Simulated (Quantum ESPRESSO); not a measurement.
# Hf7CoO16 (HfO248 Co2 d3p90): parallel and opposed starts, part 2 of 2

Wanted: the moments of Hf7CoO16 (HfO248 Co2 d3p90) and the energy of each order that was tried.

Quantum ESPRESSO 7.5; PBE; plane waves with GBRV 1.5 PBE potentials, no spin-orbit coupling.

So far, absolute magnetization (μB): step 2 (start 1: ferro ++) 9.98.

### Step 3. Run 2, typed as antiferro +−

The input, pw.in:

```
&CONTROL
  calculation = 'scf'
  prefix = 'pwscf'
  outdir = './tmp'
  pseudo_dir = './pseudo'
  disk_io = 'nowf'
/
&SYSTEM
  ibrav = 0
  celldm(1) = 8
  nat = 48
  ntyp = 4
  ecutwfc = 40
  ecutrho = 280
  nbnd = 245
  occupations = 'smearing'
  smearing = 'fd'
  degauss = 0.00367493
  nspin = 2
  starting_magnetization(1) = 0.1765
  starting_magnetization(2) = 0
  starting_magnetization(3) = 0
  starting_magnetization(4) = -0.1765
/
&ELECTRONS
  conv_thr = 9.6d-08
  electron_maxstep = 150
  mixing_beta = 0.3
/
ATOMIC_SPECIES
Co1    58.9332 co_pbe_v1.2.uspp.F.UPF
Hf    178.4900 hf_pbe_v1.uspp.F.UPF
O      15.9990 o_pbe_v1.2.uspp.F.UPF
Co2    58.9332 co_pbe_v1.2.uspp.F.UPF
CELL_PARAMETERS alat
   2.4174321449275    0.0000000000000    0.0000000000000
   0.0000000000000    2.4448331737346    0.0000000000000
  -0.2002908908703    0.0000000000000    1.2339035233316
ATOMIC_POSITIONS crystal
Co1     0.1377500000    0.0198500000    0.2080000000
Hf      0.3622500000    0.2698500000    0.2920000000
Hf      0.3622500000    0.4801500000    0.7920000000
Hf      0.1377500000    0.2301500000    0.7080000000
O       0.0369500000    0.1659000000    0.3466000000
O       0.4630500000    0.4159000000    0.1534000000
O       0.4630500000    0.3341000000    0.6534000000
O       0.0369500000    0.0841000000    0.8466000000
O       0.2244500000    0.3791000000    0.4800000000
O       0.2755500000    0.1291000000    0.0200000000
O       0.2755500000    0.1209000000    0.5200000000
O       0.2244500000    0.3709000000    0.9800000000
Hf      0.1377500000    0.5198500000    0.2080000000
Hf      0.3622500000    0.7698500000    0.2920000000
Hf      0.3622500000    0.9801500000    0.7920000000
Hf      0.1377500000    0.7301500000    0.7080000000
O       0.0369500000    0.6659000000    0.3466000000
O       0.4630500000    0.9159000000    0.1534000000
O       0.4630500000    0.8341000000    0.6534000000
O       0.0369500000    0.5841000000    0.8466000000
O       0.2244500000    0.8791000000    0.4800000000
O       0.2755500000    0.6291000000    0.0200000000
O       0.2755500000    0.6209000000    0.5200000000
O       0.2244500000    0.8709000000    0.9800000000
Hf      0.6377500000    0.0198500000    0.2080000000
Co2     0.8622500000    0.2698500000    0.2920000000
Hf      0.8622500000    0.4801500000    0.7920000000
Hf      0.6377500000    0.2301500000    0.7080000000
O       0.5369500000    0.1659000000    0.3466000000
O       0.9630500000    0.4159000000    0.1534000000
O       0.9630500000    0.3341000000    0.6534000000
O       0.5369500000    0.0841000000    0.8466000000
O       0.7244500000    0.3791000000    0.4800000000
O       0.7755500000    0.1291000000    0.0200000000
O       0.7755500000    0.1209000000    0.5200000000
O       0.7244500000    0.3709000000    0.9800000000
Hf      0.6377500000    0.5198500000    0.2080000000
Hf      0.8622500000    0.7698500000    0.2920000000
Hf      0.8622500000    0.9801500000    0.7920000000
Hf      0.6377500000    0.7301500000    0.7080000000
O       0.5369500000    0.6659000000    0.3466000000
O       0.9630500000    0.9159000000    0.1534000000
O       0.9630500000    0.8341000000    0.6534000000
O       0.5369500000    0.5841000000    0.8466000000
O       0.7244500000    0.8791000000    0.4800000000
O       0.7755500000    0.6291000000    0.0200000000
O       0.7755500000    0.6209000000    0.5200000000
O       0.7244500000    0.8709000000    0.9800000000
K_POINTS automatic
2 2 3 0 0 0
```

Started as:

```
$ OMP_NUM_THREADS=1 mpirun -n 4 pw.x -in pw.in > pw.out
```

Log:

```text
[banner, memory and clock lines left out]
Program PWSCF v.7.5 starts

     one sub-group per band group will be used

     bravais-lattice index     =            0
     lattice parameter (alat)  =       8.0000  a.u.
     unit-cell volume          =    3733.8313 (a.u.)^3
     number of atoms/cell      =           48
     number of atomic types    =            4
     number of electrons       =       394.00
     number of Kohn-Sham states=          245
     kinetic-energy cutoff     =      40.0000  Ry
     charge density cutoff     =     280.0000  Ry
     scf convergence threshold =      9.6E-08
     mixing beta               =       0.3000
     number of iterations used =            8  plain     mixing
     Exchange-correlation= SLA  PW   PBE  PBE
                           (   1   4   3   4   0   0   0)

     celldm(1)=   8.000000  celldm(2)=   0.000000  celldm(3)=   0.000000
     celldm(4)=   0.000000  celldm(5)=   0.000000  celldm(6)=   0.000000

     crystal axes: (cart. coord. in units of alat)
               a(1) = (   2.417432   0.000000   0.000000 )
               a(2) = (   0.000000   2.444833   0.000000 )
               a(3) = (  -0.200291   0.000000   1.233904 )

     reciprocal axes: (cart. coord. in units 2 pi/alat)
               b(1) = (  0.413662 -0.000000  0.067147 )
               b(2) = (  0.000000  0.409026 -0.000000 )
               b(3) = (  0.000000  0.000000  0.810436 )

     PseudoPot. # 1 for Co read from file:
     co_pbe_v1.2.uspp.F.UPF
     Pseudo is Ultrasoft + core correction, Zval = 17.0

     PseudoPot. # 2 for Hf read from file:
     hf_pbe_v1.uspp.F.UPF
     Pseudo is Ultrasoft + core correction, Zval = 12.0

     PseudoPot. # 3 for O  read from file:
     o_pbe_v1.2.uspp.F.UPF
     Pseudo is Ultrasoft + core correction, Zval =  6.0

     PseudoPot. # 4 for Co read from file:
     co_pbe_v1.2.uspp.F.UPF
     Pseudo is Ultrasoft + core correction, Zval = 17.0

     atomic species   valence    mass     pseudopotential
     Co1              17.00    58.93320     Co( 1.00)
     Hf               12.00   178.49000     Hf( 1.00)
     O                 6.00    15.99900     O ( 1.00)
     Co2              17.00    58.93320     Co( 1.00)

     Starting magnetic structure
     atomic species   magnetization
     Co1             0.176
     Hf              0.000
     O               0.000
     Co2            -0.176

     No symmetry found

   Cartesian axes

     site n.     atom                  positions (alat units)
         1        Co1    tau(   1) = (   0.2913408   0.0485299   0.2566519  )
         2        Hf     tau(   2) = (   0.8172299   0.6597382   0.3602998  )
         3        Hf     tau(   3) = (   0.7170844   1.1738866   0.9772516  )
         4        Hf     tau(   4) = (   0.1911953   0.5626784   0.8736037  )
         5        O      tau(   5) = (   0.0199033   0.4055978   0.4276710  )
         6        O      tau(   6) = (   1.0886673   1.0168061   0.1892808  )
         7        O      tau(   7) = (   0.9885219   0.8168188   0.8062326  )
         8        O      tau(   8) = (  -0.0802422   0.2056105   1.0446227  )
         9        O      tau(   9) = (   0.4464530   0.9268363   0.5922737  )
        10        O      tau(  10) = (   0.6621176   0.3156280   0.0246781  )
        11        O      tau(  11) = (   0.5619722   0.2955803   0.6416298  )
        12        O      tau(  12) = (   0.3463076   0.9067886   1.2092255  )
        13        Hf     tau(  13) = (   0.2913408   1.2709465   0.2566519  )
        14        Hf     tau(  14) = (   0.8172299   1.8821548   0.3602998  )
        15        Hf     tau(  15) = (   0.7170844   2.3963032   0.9772516  )
        16        Hf     tau(  16) = (   0.1911953   1.7850949   0.8736037  )
        17        O      tau(  17) = (   0.0199033   1.6280144   0.4276710  )
        18        O      tau(  18) = (   1.0886673   2.2392227   0.1892808  )
        19        O      tau(  19) = (   0.9885219   2.0392354   0.8062326  )
        20        O      tau(  20) = (  -0.0802422   1.4280271   1.0446227  )
        21        O      tau(  21) = (   0.4464530   2.1492528   0.5922737  )
        22        O      tau(  22) = (   0.6621176   1.5380445   0.0246781  )
        23        O      tau(  23) = (   0.5619722   1.5179969   0.6416298  )
        24        O      tau(  24) = (   0.3463076   2.1292052   1.2092255  )
        25        Hf     tau(  25) = (   1.5000568   0.0485299   0.2566519  )
        26        Co2    tau(  26) = (   2.0259459   0.6597382   0.3602998  )
        27        Hf     tau(  27) = (   1.9258005   1.1738866   0.9772516  )
        28        Hf     tau(  28) = (   1.3999114   0.5626784   0.8736037  )
        29        O      tau(  29) = (   1.2286194   0.4055978   0.4276710  )
        30        O      tau(  30) = (   2.2973834   1.0168061   0.1892808  )
        31        O      tau(  31) = (   2.1972380   0.8168188   0.8062326  )
        32        O      tau(  32) = (   1.1284739   0.2056105   1.0446227  )
        33        O      tau(  33) = (   1.6551691   0.9268363   0.5922737  )
        34        O      tau(  34) = (   1.8708337   0.3156280   0.0246781  )
        35        O      tau(  35) = (   1.7706882   0.2955803   0.6416298  )
[...]
46        O      tau(  46) = (   1.8708337   1.5380445   0.0246781  )
        47        O      tau(  47) = (   1.7706882   1.5179969   0.6416298  )
        48        O      tau(  48) = (   1.5550236   2.1292052   1.2092255  )

     number of k points=     8  Fermi-Dirac smearing, width (Ry)=  0.0037
                       cart. coord. in units 2pi/alat
        k(    1) = (   0.0000000   0.0000000   0.0000000), wk =   0.0833333
        k(    2) = (   0.0000000   0.0000000   0.2701454), wk =   0.1666667
        k(    3) = (   0.0000000  -0.2045129   0.0000000), wk =   0.0833333
        k(    4) = (   0.0000000  -0.2045129   0.2701454), wk =   0.1666667
        k(    5) = (  -0.2068310   0.0000000  -0.0335734), wk =   0.0833333
        k(    6) = (  -0.2068310   0.0000000   0.2365719), wk =   0.1666667
        k(    7) = (  -0.2068310  -0.2045129  -0.0335734), wk =   0.0833333
        k(    8) = (  -0.2068310  -0.2045129   0.2365719), wk =   0.1666667

     Dense  grid:   295461 G-vectors     FFT dimensions: ( 108, 108,  54)

     Smooth grid:   127595 G-vectors     FFT dimensions: (  80,  80,  45)

     Check: negative core charge=   -0.000005
     Generating pointlists ...
     new r_m :   0.1980 (alat units)  1.5841 (a.u.) for type    1
     new r_m :   0.1980 (alat units)  1.5841 (a.u.) for type    2
     new r_m :   0.1980 (alat units)  1.5841 (a.u.) for type    3
     new r_m :   0.1980 (alat units)  1.5841 (a.u.) for type    4

     Initial potential from superposition of free atoms

     starting charge     363.9999, renormalised to     394.0000

     negative rho (up, down):  8.147E-01 8.147E-01
     Starting wfcs are  336 randomized atomic wfcs

     Self-consistent Calculation

     iteration #  1     ecut=    40.00 Ry     beta= 0.30
     Davidson diagonalization with overlap
     ethr =  1.00E-02,  avg # of iterations =  2.0

     negative rho (up, down):  7.936E-01 7.936E-01

     total energy              =   -3804.69112501 Ry
     estimated scf accuracy    <     179.67759606 Ry

     total magnetization       =    -0.01 Bohr mag/cell
     absolute magnetization    =     0.30 Bohr mag/cell

     iteration #  2     ecut=    40.00 Ry     beta= 0.30
     Davidson diagonalization with overlap
     ethr =  1.00E-02,  avg # of iterations =  5.9

     negative rho (up, down):  7.897E-01 7.897E-01

     total energy              =   -3785.81344233 Ry
     estimated scf accuracy    <     905.12764453 Ry

     total magnetization       =    -0.02 Bohr mag/cell
     absolute magnetization    =     0.54 Bohr mag/cell

     [... further iterations left out ...]

     iteration # 34     ecut=    40.00 Ry     beta= 0.30
     Davidson diagonalization with overlap
     ethr =  6.83E-11,  avg # of iterations =  2.7

     negative rho (up, down):  8.058E-01 8.057E-01

     total energy              =   -3862.32545331 Ry
     estimated scf accuracy    <       0.00000025 Ry

     total magnetization       =     0.04 Bohr mag/cell
     absolute magnetization    =     8.96 Bohr mag/cell

     iteration # 35     ecut=    40.00 Ry     beta= 0.30
     Davidson diagonalization with overlap
     ethr =  6.27E-11,  avg # of iterations =  2.0

     negative rho (up, down):  8.058E-01 8.057E-01

     Magnetic moment per site  (integrated on atomic sphere of radius R)
     atom   1 (R=0.198)  charge= 14.1725  magn=  2.9212
     atom   2 (R=0.198)  charge=  7.4090  magn= -0.0000
     atom   3 (R=0.198)  charge=  7.4100  magn= -0.0003
     atom   4 (R=0.198)  charge=  7.4099  magn= -0.0001
     atom   5 (R=0.198)  charge=  5.4451  magn=  0.1050
     atom   6 (R=0.198)  charge=  5.6811  magn= -0.0017
     atom   7 (R=0.198)  charge=  5.6797  magn= -0.0004
     atom   8 (R=0.198)  charge=  5.5844  magn=  0.2050
     atom   9 (R=0.198)  charge=  5.6597  magn= -0.0031
     atom  10 (R=0.198)  charge=  5.5866  magn=  0.1859
     atom  11 (R=0.198)  charge=  5.5949  magn=  0.1492
     atom  12 (R=0.198)  charge=  5.6602  magn=  0.0024
     atom  13 (R=0.198)  charge=  7.4108  magn= -0.0027
     atom  14 (R=0.198)  charge=  7.4090  magn=  0.0002
     atom  15 (R=0.198)  charge=  7.4085  magn=  0.0003
     atom  16 (R=0.198)  charge=  7.4100  magn=  0.0017
     atom  17 (R=0.198)  charge=  5.6748  magn=  0.0036
     atom  18 (R=0.198)  charge=  5.6793  magn=  0.0019
     atom  19 (R=0.198)  charge=  5.6788  magn=  0.0144
     atom  20 (R=0.198)  charge=  5.6777  magn= -0.0104
     atom  21 (R=0.198)  charge=  5.5779  magn=  0.1822
     atom  22 (R=0.198)  charge=  5.6621  magn=  0.0027
     atom  23 (R=0.198)  charge=  5.6621  magn=  0.0014
     atom  24 (R=0.198)  charge=  5.6012  magn=  0.1056
[...]
atom  33 (R=0.198)  charge=  5.5864  magn= -0.1868
     atom  34 (R=0.198)  charge=  5.5756  magn= -0.1685
     atom  35 (R=0.198)  charge=  5.5992  magn= -0.1112
     atom  36 (R=0.198)  charge=  5.5978  magn= -0.1698
     atom  37 (R=0.198)  charge=  7.4089  magn= -0.0000
     atom  38 (R=0.198)  charge=  7.4113  magn=  0.0033
     atom  39 (R=0.198)  charge=  7.4093  magn= -0.0028
     atom  40 (R=0.198)  charge=  7.4099  magn=  0.0005
     atom  41 (R=0.198)  charge=  5.6816  magn=  0.0028
     atom  42 (R=0.198)  charge=  5.5728  magn=  0.2170
     atom  43 (R=0.198)  charge=  5.6748  magn=  0.0085
     atom  44 (R=0.198)  charge=  5.6807  magn= -0.0065
     atom  45 (R=0.198)  charge=  5.6620  magn= -0.0033
     atom  46 (R=0.198)  charge=  5.6622  magn= -0.0043
     atom  47 (R=0.198)  charge=  5.6599  magn= -0.0021
     atom  48 (R=0.198)  charge=  5.6603  magn=  0.0062

     End of self-consistent calculation

     [... lines left out ...]
     the Fermi energy is    10.3372 ev

!    total energy              =   -3862.32545336 Ry
     estimated scf accuracy    <       0.00000007 Ry
     smearing contrib. (-TS)   =      -0.00267260 Ry
     internal energy E=F+TS    =   -3862.32278076 Ry

     The total energy is F=E-TS. E is the sum of the following terms:
     one-electron contribution =   -1004.66886370 Ry
     hartree contribution      =     721.20485703 Ry
     xc contribution           =   -1361.54883688 Ry
     ewald contribution        =   -2217.30993721 Ry

     total magnetization       =     0.04 Bohr mag/cell
     absolute magnetization    =     8.96 Bohr mag/cell

     convergence has been achieved in  35 iterations
```

The job ended after 29 min (4 MPI ranks of AMD EPYC 7B13 (Zen 3), shared host; peak memory 3.5 GiB; 1.9 h of CPU time).

Spin moment in the atom's sphere by element, in μB:

| element | atoms | mean | spread (r.m.s.) | least | largest |
| --- | --- | --- | --- | --- | --- |
| Co | 2 | -0.01 | 2.93 | -2.94 | 2.92 |
| Hf | 14 | 0.00 | 0.00 | 0.00 | 0.00 |
| O | 32 | 0.00 | 0.11 | -0.28 | 0.22 |

The atoms farthest from the mean of their element:

| atom | x, y, z (Å) | spin moment in the atom's sphere (μB) |
| --- | --- | --- |
| Co1 | 1.23, 0.21, 1.09 | 2.92 |
| Co26 | 8.58, 2.79, 1.53 | -2.94 |
| O30 | 9.73, 4.30, 0.80 | -0.28 |
| O42 | 9.73, 9.48, 0.80 | 0.22 |
| O8 | -0.34, 0.87, 4.42 | 0.20 |
| O33 | 7.01, 3.92, 2.51 | -0.19 |
| O10 | 2.80, 1.34, 0.10 | 0.19 |
| O31 | 9.30, 3.46, 3.41 | -0.18 |

This step gave:

```
smearing term TS       : 0.03636 eV
magnetization          : 0.04 μB
absolute magnetization : 8.958 μB
final state            : antiferromagnetic
```

### Step 4. Energies of the orders

An order is kept where moments of 0.15 μB or more survive with the typed signs; meshes match where a doubled cell samples the same k points as the first cell.

Orders:

| start | final state | typed order kept | energy over the lowest (meV a seeded atom) | largest site moment (μB) | net moment (μB a cell of the first run) | mesh matched | CPU time (s) |
| --- | --- | --- | --- | --- | --- | --- | --- |
| ferro ++ | ferromagnetic | yes | 47.77 | 2.966 | 9.787 | yes | 8413 |
| antiferro +- | antiferromagnetic | yes | 0 | 2.939 | 0.04002 | yes | 6840 |

### Step 5. What came out

- lowest state found: antiferromagnetic (from antiferro +-)
- largest site moment: 2.94 μB
- next state with moments: ferromagnetic, 47.8 meV a seeded atom higher

The smearing terms TS of the orders run from 18 to 31 meV a seeded atom, so the differences would change at a smaller width: an order with a larger TS is lowered more by the smearing. This is the lowest of 2 collinear or spinless starts, no proof of the ground state. No Hubbard term acts here. In such compounds local and semilocal functionals without one often delocalise the d electrons, and can shrink or lose moments and miss the size, sign and order of the couplings. The smearing term is large for its width, so states at the Fermi level are partly filled: at this level the cell is a metal or has a gap of a few widths at most.

[Logs and program files are shortened in this print: banners, set-up blocks, solver, clock and traceback lines can be left out without a mark of their own.]

[Logs are printed without paths, hosts, clocks, repeated set-up lines and the standing remarks that a program may print on its own settings, such as how far it seeks lower states.]

[Hosts, paths, dates, database ids (printed as entryN), source tags and the programs' standing remarks are cut or masked in the printed files.]

[Where a cell is said to come from a database of computed structures, the database is the Materials Project.]
